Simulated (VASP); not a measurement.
# HgPb with PBE + TS: from relaxation to properties, part 3 of 5

What structure does HgPb take at this level, and what are its properties? The cell is invented: it takes the structure of a Materials Project entry for CaPb (space group 123 there), with some of its atoms replaced by other elements, volume scaled by an estimate. It may not be a known or stable phase. The atoms of the start are displaced at random from the sites of a P4/mmm cell.

VASP 6.6.1, plane waves and PAW; the level of theory is named at each step.

So far. Step 4 (Second relaxation): It ends with a largest force of 0.004 eV/Å and a pressure of 0.04 GPa. Step 5 (Density, ELF and potential (PBE + TS)): The pressure is 0.04 GPa and the largest force 0.000 eV/Å.

## (6) Bands along the symmetry lines (PBE + TS)

Level of this step: PBE with TS; plane waves and PAW (Pb_d, Hg); invented cell (VASP).

The mesh alone shows little of the dispersion and can miss band extrema, so KPOINTS_OPT adds a path through the symmetry points after the self-consistent cycle.

File INCAR:

```
SYSTEM = HgPb
PREC = Accurate
ENCUT = 400
EDIFF = 1E-06
NELM = 100
ISMEAR = 1
SIGMA = 0.2
LREAL = .FALSE.
ALGO = Normal
GGA = PE
IVDW = 20
LORBIT = 11
LWAVE = .FALSE.
LCHARG = .FALSE.
```

File POSCAR:

```
HgPb
1.0
    3.5823045000      0.0000000000      0.0000000000
    0.0000000000      3.5823045000      0.0000000000
    0.0000000000      0.0000000000      4.2255040000
Pb Hg
1 1
Direct
    0.0000000000      0.0000000000      0.0000000000
    0.5000000000      0.5000000000      0.5000000000
```

File KPOINTS:

```
Automatic mesh
0
Gamma
8 8 6
0 0 0
```

File KPOINTS_OPT:

```
Line mode
16
Line-mode
Reciprocal
  0.00000000   0.00000000   0.00000000 GAMMA
  0.00000000   0.50000000   0.00000000 X

  0.00000000   0.50000000   0.00000000 X
  0.50000000   0.50000000   0.00000000 M

  0.50000000   0.50000000   0.00000000 M
  0.00000000   0.00000000   0.00000000 GAMMA

  0.00000000   0.00000000   0.00000000 GAMMA
  0.00000000   0.00000000   0.50000000 Z

  0.00000000   0.00000000   0.50000000 Z
  0.00000000   0.50000000   0.50000000 R

  0.00000000   0.50000000   0.50000000 R
  0.50000000   0.50000000   0.50000000 A

  0.50000000   0.50000000   0.50000000 A
  0.00000000   0.00000000   0.50000000 Z

  0.00000000   0.50000000   0.00000000 X
  0.00000000   0.50000000   0.50000000 R

  0.50000000   0.50000000   0.00000000 M
  0.50000000   0.50000000   0.50000000 A
```

Potentials, in the order of the species: Pb_d and Hg (PBE family, release 64).

On the command line:

```sh
$ mpirun -np 1 vasp_std
```

Numbers of over 12 decimals in the logs are rounded to 6 here.

The program printed:

```text
[... set-up lines as in an earlier step ...]
 entering main loop
       N       E                     dE             d eps       ncg     rms          rms(c)
[... 11 cycles as in an earlier step ...]
 augmentation electrons   27.850022
 total        electrons   27.850022
 augmentation electrons   13875.2145321089
 total        electrons   13875.2145321089
 augmentation electrons   12.052189
 soft         electrons   15.797834
 total        electrons   27.850023
 translations:           2           2           2
   1 F= -.42802975E+01 E0= -.42814575E+01  d E =0.347992E-02
 Start KPOINTS_OPT (optional k-point list driver)
k-point batch [1-60\144]
       N       E                     dE             ncg
DAV:   1     0.542643157642E+04   -0.20868E+05     2056
DAV:   2    -0.702067754341E+04   -0.12447E+05     2064
DAV:   3    -0.761391952346E+04   -0.59324E+03     2600
DAV:   4    -0.762407108610E+04   -0.10152E+02     2469
DAV:   5    -0.762440759663E+04   -0.33651E+00     2710
DAV:   6    -0.762442583535E+04   -0.18239E-01     2795
DAV:   7    -0.762442593142E+04   -0.96063E-04     2674
DAV:   8    -0.762442593315E+04   -0.17315E-05     1834
DAV:   9    -0.762442593350E+04   -0.35221E-06     1554
[...]
k-point batch [121-144\144]
       N       E                     dE             ncg
DAV:   1     0.296017400549E+05   -0.18860E+05      816
DAV:   2     0.248742496519E+05   -0.47275E+04      818
DAV:   3     0.246399962914E+05   -0.23425E+03     1052
DAV:   4     0.246366509308E+05   -0.33454E+01      998
DAV:   5     0.246365428823E+05   -0.10805E+00     1144
DAV:   6     0.246365380317E+05   -0.48506E-02     1152
DAV:   7     0.246365380102E+05   -0.21542E-04     1108
DAV:   8     0.246365380099E+05   -0.25518E-06      721
```

Wall time 55 s (1 MPI rank of Intel Xeon Platinum 8488C (Sapphire Rapids), shared host); peak memory 0.19 GiB.

From OUTCAR (step 6):

```text
   NELECT =      26.0000    total number of electrons

 E-fermi :   5.3246

  Edisp (eV):   -0.59804

[... 22 parts as in an earlier step ...]

[... 2 further parts left out ...]
```

Spin-orbit coupling is off here; it can split and shift levels that hold much weight on Pb and Hg by tenths of an eV or more.

Electronic bands along the path, in eV, zero at the Fermi level; # counts the bands kept in this run:

```csv
point,#5,#6,#7,#8,#9,#10
Γ,-6.75,-6.64,-1.69,-0.69,2.31,2.31
0.47 of the way,-6.77,-6.76,-3.16,0.33,1.34,3.21
X,-6.93,-6.76,-5.26,2.79,2.89,3.06
0.47 of the way,-6.86,-6.60,-4.85,0.39,1.42,3.00
M,-6.37,-5.52,-2.74,-2.74,-2.32,3.31
0.47 of the way,-6.88,-6.80,-3.31,-0.94,1.61,3.12
Γ,-6.75,-6.64,-1.69,-0.69,2.31,2.31
0.47 of the way,-6.82,-6.65,-4.53,2.33,2.98,2.98
Z,-6.90,-6.65,-6.23,4.43,4.43,4.99
0.47 of the way,-6.74,-6.65,-5.80,-0.12,1.43,4.77
R,-6.58,-5.68,-3.44,-3.33,-2.98,5.29
0.47 of the way,-6.55,-5.89,-2.89,-2.39,-1.88,2.18
A,-6.61,-6.37,-1.54,-0.13,-0.13,1.18
0.53 of the way,-6.80,-6.29,-5.13,-0.19,1.42,1.54
Z,-6.90,-6.65,-6.23,4.43,4.43,4.99
jump to X,-6.93,-6.76,-5.26,2.79,2.89,3.06
0.53 of the way,-6.77,-6.52,-4.88,-1.20,-0.62,5.25
R,-6.58,-5.68,-3.44,-3.33,-2.98,5.29
jump to M,-6.37,-5.52,-2.74,-2.74,-2.32,3.31
0.47 of the way,-6.37,-5.88,-2.06,-1.93,-1.93,2.10
A,-6.61,-6.37,-1.54,-0.13,-0.13,1.18
```

Of the projections kept (Pb, Hg), the largest for each band there, as a share of the weight inside these atoms' spheres; weight between the spheres isn't counted:

```csv
point,#5,#6,#7,#8,#9,#10
Γ,Hg 1.00,Hg 1.00,Hg 0.60,Pb 0.69,Pb 0.75,Pb 0.75
X,Hg 0.99,Hg 1.00,Hg 0.89,Pb 0.82,Hg 0.56,Hg 0.54
M,Hg 1.00,Hg 0.54,Pb 0.71,Pb 0.71,Hg 0.96,Pb 1.00
Γ,Hg 1.00,Hg 1.00,Hg 0.60,Pb 0.69,Pb 0.75,Pb 0.75
Z,Hg 0.99,Hg 1.00,Hg 0.93,Pb 0.90,Pb 0.90,Pb 0.52
R,Hg 1.00,Hg 0.69,Pb 0.74,Hg 0.96,Pb 0.59,Pb 1.00
```

There is no gap at this level.

## (7) Density of states (PBE + TS)

A density of states needs more k-points than a total energy, and tetrahedra (ISMEAR = -5) or a smearing that fits the mesh; LORBIT projects the states on the PAW spheres. The mesh is finer than in the run before.

INCAR, as its differences from that of step 6:

```diff
@@ -5,3 +5,3 @@
 NELM = 100
-ISMEAR = 1
+ISMEAR = -5
 SIGMA = 0.2
@@ -14 +14,2 @@
 LCHARG = .FALSE.
+NEDOS = 2001
```

POSCAR is that of step 6.

File KPOINTS:

```
Automatic mesh
0
Gamma
11 11 9
0 0 0
```

On the command line:

```sh
$ mpirun -np 1 vasp_std
```

The program printed:

```text
[... set-up lines as in an earlier step ...]
 entering main loop
       N       E                     dE             d eps       ncg     rms          rms(c)
DAV:   1     0.208241407703E+03    0.20824E+03   -0.11513E+04  3594   0.141E+03
DAV:   2     0.597809148221E+01   -0.20226E+03   -0.19873E+03  3599   0.381E+02
DAV:   3    -0.360340911809E+01   -0.95815E+01   -0.95170E+01  4441   0.979E+01
DAV:   4    -0.376619396658E+01   -0.16278E+00   -0.16270E+00  4240   0.133E+01
DAV:   5    -0.377185950413E+01   -0.56655E-02   -0.56646E-02  4678   0.224E+00    0.265E+00
DAV:   6    -0.366682939976E+01    0.10503E+00   -0.36202E-01  3801   0.581E+00    0.243E+00
DAV:   7    -0.366312278061E+01    0.37066E-02   -0.34467E-02  3994   0.149E+00    0.141E+00
DAV:   8    -0.366219250650E+01    0.93027E-03   -0.42257E-03  4614   0.898E-01    0.776E-02
DAV:   9    -0.366219312649E+01   -0.61999E-06   -0.79922E-04  4176   0.326E-01    0.237E-02
DAV:  10    -0.366219460231E+01   -0.14758E-05   -0.90264E-05  3852   0.117E-01    0.140E-02
DAV:  11    -0.366218886549E+01    0.57368E-05   -0.65221E-06  4435   0.281E-02    0.452E-03
DAV:  12    -0.366218893611E+01   -0.70626E-07   -0.87764E-07  2151   0.874E-03
 augmentation electrons   27.853289
 total        electrons   27.853289
 augmentation electrons   13875.2145321089
 total        electrons   13875.2145321089
 augmentation electrons   12.052465
 soft         electrons   15.800824
 total        electrons   27.853290
 translations:           2           2           2
   1 F= -.42601317E+01 E0= -.42601317E+01  d E =0.000000E+00
 -----------------------------------------------------------------------------
|                                                                             |
|           W    W    AA    RRRRR   N    N  II  N    N   GGGG   !!!           |
|           W    W   A  A   R    R  NN   N  II  NN   N  G    G  !!!           |
|           W    W  A    A  R    R  N N  N  II  N N  N  G       !!!           |
|           W WW W  AAAAAA  RRRRR   N  N N  II  N  N N  G  GGG   !            |
|           WW  WW  A    A  R   R   N   NN  II  N   NN  G    G                |
|           W    W  A    A  R    R  N    N  II  N    N   GGGG   !!!           |
|                                                                             |
|     Tetrahedron method does not include variations of the Fermi             |
|     occupations, so forces and stress will be inaccurate. We suggest        |
|     using a different smearing scheme ISMEAR = 1 or 2 for metals in         |
|     relaxations.                                                            |
|                                                                             |
 -----------------------------------------------------------------------------
```

Elapsed: 64 s, on 1 MPI rank; peak memory 0.2 GiB.

From OUTCAR (step 7):

```text
   k-points           NKPTS =    105   k-points in BZ     NKDIM =    105   number of bands    NBANDS=     17

   NELECT =      26.0000    total number of electrons

 E-fermi :   5.2770

 k-point     1 :       0.0000    0.0000    0.0000
  band No.  band energies     occupation
    ...
      9      -1.4235      2.00000
     10      -1.4235      2.00000
     11      -1.3066      2.00000
     12       3.6352      2.00000
     13       4.6321      2.12238
     14       7.6279      0.00000
     15       7.6279      0.00000
     16      11.9439      0.00000
     17      13.0072      0.00000

  Hirshfeld charges:
            ion         q(e)
   ------------------------------
      1     Pb      -0.04601579
      2     Hg       0.04601579

  Edisp (eV):   -0.59794

  Total       0.02599     0.02599     0.11297     0.00000     0.00000    -0.00000
  in kB       0.76793     0.76793     3.33798     0.00000     0.00000    -0.00000
  external pressure =        1.62 kB  Pullay stress =        0.00 kB

  FREE ENERGIE OF THE ION-ELECTRON SYSTEM (eV)
  ---------------------------------------------------
  free  energy   TOTEN  =        -4.2601317009 eV

  energy  without entropy=       -4.2601317009  energy(sigma->0) =       -4.26013170

[... 8 parts as in an earlier step ...]

[... 10 further parts left out ...]
```

With tetrahedra the forces and stress of a metal are not exact derivatives of the energy.

This step gave:

- SCF cycles: 12
- irreducible k-points: 105
- free energy (TOTEN): -4.260 eV
- Fermi energy: 5.277 eV
- pressure: 0.1625 GPa
- DOS at the Fermi level, one point of the energy grid: 0.9967 states/eV/cell

The density of states has structure finer than the step of the table below, so its rows give means over 0.5 eV, whole bins alone (the curve runs from -12.0 to 2.10 eV). Peaks (eV: height): total -7.03: 16.4, -6.72: 21.4; Hg d -7.03: 14.4, -6.72: 19.9.

States under -12.0 eV and over 2.1 eV are left out. The density of states by energy, zero at the Fermi level; means over each step; values in states/eV/cell:

```csv
energy (eV),total,Hg d
-11.5,0,0
-11.0,0.0248,2.3e-5
-10.5,0.245,0.00109
-10.0,0.462,0.00804
-9.5,0.817,0.0483
-9.0,1.32,0.200
-8.5,0.868,0.234
-8.0,0.235,0.0992
-7.5,0.310,0.245
-7.0,12.8,11.3
-6.5,6.05,5.41
-6.0,1.42,0.859
-5.5,0.198,0.0466
-5.0,0.426,0.0818
-4.5,0.822,0.115
-4.0,1.10,0.101
-3.5,0.827,0.0476
-3.0,0.408,0.0144
-2.5,0.348,0.0101
-2.0,0.461,0.0167
-1.5,0.675,0.0284
-1.0,1.11,0.0491
-0.5,1.02,0.0416
0.0,0.994,0.0351
0.5,0.864,0.0383
1.0,0.955,0.0455
1.5,0.959,0.0430
```

The finer mesh and the other smearing move the Fermi level by -0.05 eV from the 8×8×6 run, a small shift, which tests the Fermi level alone.

(Continued in part 4 of 5.)

[Lines on the potential files, build, host, timing and source positions are cut from VASP's logs without a mark.]

[Logs are printed without paths, hosts, clocks, repeated set-up lines and the standing remarks that a program may print on its own settings, such as how far it seeks lower states.]

[Hosts, paths, dates, database ids (printed as entryN), source tags and the programs' standing remarks are cut or masked in the printed files.]

[A measured line is paired with the nearest computed mode of its activity, which favours agreement.]

[In band tables of VASP the shares of atoms and orbitals are scaled to a sum of 1 inside the atoms' spheres.]
